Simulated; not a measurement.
# By hand: formation energy of AlP (wurtzite, P6₃mc) from the elements

This concerns the formation energy of AlP (wurtzite, P6₃mc) from the elements. Reaction: P (black phosphorus) + Al (fcc) → AlP (wurtzite). Negative: the products are lower in energy. The value is per atom of the solid.

AlP (wurtzite, P6₃mc), 4 atoms in the cell, strained: lattice held at the given values; this is a cell whose start was taken from, or built on, an entry of a structure database, and that this text hasn't matched to a measured one. Conventional cell: a = b = 3.8635 Å, c = 6.3414 Å, α = β = 90.00°, γ = 120.00°.

Setting: static, neutral cells (PAW) whose structures rest at the PBE+D3(BJ) level. The program runs with its default PAW set. Other levels take these structures. The lattices are those relaxed with PBE+D3(BJ) or held as stated, so at other levels the solids can be strained, which adds to the spread. A dispersion term (D3(BJ), or D4 for r2SCAN) was computed beside these levels and is taken off wherever the name lacks it. The PAW files were made for PBE and serve at the other functionals too. Space groups of crystals are read within 0.01 Å.

Total energies of the cells in eV, at zero smearing width. They compare only within one column; the weights balance every element.

| cell | atoms | weight | PBE | RPBE |
|---|---|---|---|---|
| AlP (wurtzite) | 4 | +2 | -2588.86445 | -2601.25686 |
| P (black phosphorus) | 4 | −1 | -3022.56607 | -3035.41483 |
| Al (fcc) | 1 | −4 | -537.49609 | -540.42815 |

PBE: 2 × (-2588.86445) − (-3022.56607) − 4 × (-537.49609) = -5.178 eV; dividing by 8 atoms gives -0.65 eV/atom.

RPBE: 2 × (-2601.25686) − (-3035.41483) − 4 × (-540.42815) = -5.386 eV; dividing by 8 atoms gives -0.67 eV/atom.

What follows from the PBE value: A formula unit of AlP has 2 atoms, so it forms with -0.6473 × 2 = -1.295 eV, or -124.9 kJ/mol at 96.485 kJ/mol per eV.
